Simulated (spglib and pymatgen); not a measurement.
Input:

```xyz
6
Lattice="7.7186 0.0000 0.0000 0.0000 7.7186 0.0000 0.0000 0.0000 4.9741" Properties=species:S:1:pos:R:3 pbc="T T T"
Sr     0.0000     0.0000     0.0000
Sr     3.8593     3.8593     2.4870
I      2.3303     2.3303     0.0000
I      5.3883     5.3883     0.0000
I      1.5290     6.1896     2.4870
I      6.1896     1.5290     2.4870
```

Task: What is the symmetry of this crystal? Give space group, standard cell and sites.

Result: Tetragonal, point group 4/mmm, Pearson symbol tP6, rutile structure; the primitive cell holds 6 atoms. Sites, in one of the equivalent choices of origin:

Space group P4₂/mnm (No. 136); a = b = 7.7186 Å, c = 4.9741 Å, α = β = γ = 90.00°

| atom | site | symmetry | x | y | z |
|---|---|---|---|---|---|
| Sr | 2a | m.mm | 0.0000 | 0.0000 | 0.0000 |
| I | 4f | m.2m | 0.3019 | 0.3019 | 0.0000 |

Coordinates from mp-1187178 of the Materials Project (computed, not measured). By spglib and pymatgen, symprec 0.01 Å.
